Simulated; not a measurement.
# FeTe2Au: the Hubbard U worked by hand

Given the printed responses of FeTe2Au, obtain U by hand and check it against the program.

Program: an electronic-structure code. Level of theory: PBE, U by linear response; plane waves, U on orthogonalised atomic orbitals unless named otherwise, collinear spin, no spin–orbit coupling. Results are calculated unless marked as measured.

In doubt: warnings of the run leave room for a lower electronic state (in some of the runs), so energies may not be the lowest and differences between runs may mislead.

## (1) Starting point

It takes space group C2/m (No. 12, monoclinic). Conventional cell: a = 6.581 Å, b = 4.113 Å, c = 8.607 Å, α = 90.00°, β = 110.69°, γ = 90.00°. Nearest to Fe lie 6 Te at 2.72 to 2.76 Å. Au has 2 Te at 2.56 Å nearest. Nearest to Te lie 1 Au at 2.56 Å and 3 Fe at 2.72 to 2.76 Å. invented: CuAgO2 (R-3m) with Te for O, Au for Ag, Fe for Cu. Farther neighbours and most contacts between anions are not listed.

This cell was built for the study (invented: CuAgO2 (R-3m) with Te for O, Au for Ag, Fe for Cu), not taken from an experiment; the compound need not form in this structure.

The cell was relaxed beforehand under PBEsol with U = 5.4 eV on Fe d, ortho-atomic projectors, from parallel moments.

## (2) The response run

The input, input.yaml:

```yaml
crystal:
  lattice:
    - [2.25621469, 1.302626354, 8.203696114]
    - [-1.617604441, 1.440776536, 8.02753664]
    - [0.438946696, -2.121274521, 8.027536725]
  atoms:
    - { symbol: Fe, position: [0.5, 0.5, 0.5], spin: 3.6 }
    - { symbol: Au, position: [0.0, 0.0, 0.0] }
    - { symbol: Te, position: [0.170671408, 0.070520117, 0.070520117] }
    - { symbol: Te, position: [0.829328592, 0.929479883, 0.929479883] }
magnetization:
  spin_polarized: true
kpoints:
  mp_grid: { grid: [6, 6, 6] }
hamiltonian:
  xc: pbe
  hubbard:
    sites: [{ species: Fe, l: d, u_eff: linear-response }]
    projectors: ortho-atomic
    lr: { qmesh: [2, 2, 2] }
scf:
  occupations: { method: fermi_dirac, width: 0.05 }
output:
  eigenvalues: true
```

The run is started by

```
$ dft run input.yaml --threads 4 --pin off --max-ram 8192MiB --backend cpu --events-out ev --progress --plain --runs-dir out
```

Numbers of over 12 decimals in the logs are rounded to 6 here.

Output:

```text
[...]
k-point 1 ↑: bands = [... 30 lower, 7.0582, 8.1543, 8.6812, 9.7174, 9.8487, 10.7883, 11.8337, 14.3570, ... 5 higher]
  k-point 2 ↑: bands = [... 30 lower, 7.2080, 7.4019, 8.0192, 9.0721, 9.3101, 10.5501, 12.0934, 12.6970, ... 5 higher]
  k-point 67 ↓: bands = [... 30 lower, 10.1387, 10.5263, 10.9678, 11.2233, 11.8396, 12.8383, 13.6076, 15.0598, ... 5 higher]
Occupation matrices written to <dir>
[key lines of the parts left out:]
SCF converged after 36 iterations
Magnetization: 3.1827 μB (35.0914 up, 31.9086 down)
Free energy (F): -31588.081954 eV
Fermi energy:    9.812752 eV
```

Run time: 9.1 min. Hardware: 4 threads of Intel Xeon at 2.70GHz, shared host; peak memory 2.7 GiB.

The cell holds one Fe shell, so at each wavevector the bare response χ₀ and the screened one χ are single numbers (electrons per eV of shift):

| q (fractions) | weight | χ₀ | χ |
| --- | --- | --- | --- |
| 0 0 0 | 0.125 | -0.9865 | -0.2956 |
| 0 0 -0.5 | 0.25 | -2.64 | -0.2967 |
| 0 -0.5 -0.5 | 0.125 | -3.337 | -0.3237 |
| -0.5 0 0 | 0.125 | -3.375 | -0.3202 |
| -0.5 0 -0.5 | 0.25 | -2.693 | -0.3167 |
| -0.5 -0.5 -0.5 | 0.125 | -2.69 | -0.3104 |

## (3) U from the wavevectors

In the supercell that the mesh stands for, the matrices χ₀ and χ are diagonal in q. The on-site element of χ₀⁻¹ − χ⁻¹ is then the weighted mean of 1/χ₀(q) − 1/χ(q):

| q | 1/χ₀ | 1/χ | difference (eV) | × weight |
| --- | --- | --- | --- | --- |
| 0 0 0 | -1.014 | -3.383 | 2.369 | 0.296 |
| 0 0 -0.5 | -0.379 | -3.370 | 2.992 | 0.748 |
| 0 -0.5 -0.5 | -0.300 | -3.089 | 2.790 | 0.349 |
| -0.5 0 0 | -0.296 | -3.123 | 2.827 | 0.353 |
| -0.5 0 -0.5 | -0.371 | -3.158 | 2.786 | 0.697 |
| -0.5 -0.5 -0.5 | -0.372 | -3.222 | 2.850 | 0.356 |

The sum is U = 2.80 eV.

## (4) A self-consistent U

Changes to input.yaml since step 2:

```diff
@@ -13,3 +13,3 @@
 kpoints:
-  mp_grid: { grid: [6, 6, 6] }
+  mp_grid: { grid: [6, 5, 5] }
 hamiltonian:
@@ -17,5 +17,5 @@
   hubbard:
-    sites: [{ species: Fe, l: d, u_eff: linear-response }]
+    sites: [{ species: Fe, l: d, u_eff: self-consistent }]
     projectors: ortho-atomic
-    lr: { qmesh: [2, 2, 2] }
+    lr: { max_cycles: 12 }
 scf:
```

Output:

```text
[...]
LR-U cycle 1: input U_eff = [0.000] eV
Crystal: 4 atoms, lattice volume = 108.982 Å³
Basis set: ecut = 420 eV, 2133 PW (Γ), FFT grids on a1−a3, −a1+a2, a3
Bands: 43, of which v1, the nominal top of the filled ones, is band 34 counted from 1 (33 counted from 0)
Symmetry: 4 space group operations
[...]
k-points: 48 of 150
[...]
k-point 1 ↑: bands = [... 30 lower, 7.1293, 7.7621, 8.6317, 9.4488, 9.5737, 10.6962, 11.9023, 14.0404, ... 5 higher]
  k-point 2 ↑: bands = [... 30 lower, 7.3069, 7.5096, 7.9960, 8.8925, 9.2376, 10.4170, 11.7554, 12.4052, ... 5 higher]
  k-point 47 ↓: bands = [... 30 lower, 8.9927, 9.7934, 11.4613, 12.1885, 12.2142, 12.6797, 14.1152, 15.6506, ... 5 higher]
Occupation matrices written to <dir>
[key lines of the parts left out:]
SCF converged after 99 iterations
Magnetization: 3.1957 μB (35.0979 up, 31.9021 down)
Free energy (F): -31587.546807 eV
Fermi energy:    9.732013 eV
```

Run time: 4.9 min. Hardware: 4 threads; peak memory 1.9 GiB.

This run (PBE, one cell, self-consistent) fed each U back as the input of the next response:

| cycle | U in (eV) | U out (eV) |
| --- | --- | --- |
| 1 | 0 | 2.367 |
| 2 | 2.367 | 4.802 |
| 3 | 4.802 | 4.729 |
| last | ? | ? |

Take U out as linear in U in through cycles 2 and 3: the slope is (4.729 − 4.802) / (4.802 − 2.367) = -0.0300, and the fixed point U = (4.802 − (-0.0300) × 2.367) / (1 − (-0.0300)) = 4.73 eV.

## (5) Summary of results

```json
{"U by hand": "2.80 eV", "the program's plain matrix element": "2.80 eV", "the U that it reports": "2.84 eV", "fixed point from cycles 2 and 3": "4.73 eV", "U after 4 cycles": "4.73 eV"}
```

In words: The hand sum gives 2.80 eV against the program's plain element of 2.80 eV; it reports 2.84 eV, after a correction for the finite mesh. The point q = 0 alone, where all images are shifted together, would give 2.37 eV. Inverting the averaged responses instead, 1/⟨χ₀⟩ − 1/⟨χ⟩ = 2.85 eV, leaves out how a shift on one site moves its neighbours. The line through two cycles predicts 4.73 eV; the run ended at 4.73 eV after 4 cycles. A slope between −1 and 0 makes the cycles close in from both sides. That run uses one cell, so its U is not converged with the distance between images. U belongs to the state on which the response was measured and to the projectors (ortho-atomic); the state printed in the log is the closing SCF at the computed U.

[Logs and program files are shortened in this print: banners, set-up blocks, solver, clock and traceback lines can be left out without a mark of their own.]

[Logs are printed without paths, hosts, clocks, repeated set-up lines and the standing remarks that a program may print on its own settings, such as how far it seeks lower states.]

[Hosts, paths, dates, database ids (printed as entryN), source tags and the programs' standing remarks are cut or masked in the printed files.]

[Where a cell is said to come from a database of computed structures, the database is the Materials Project.]
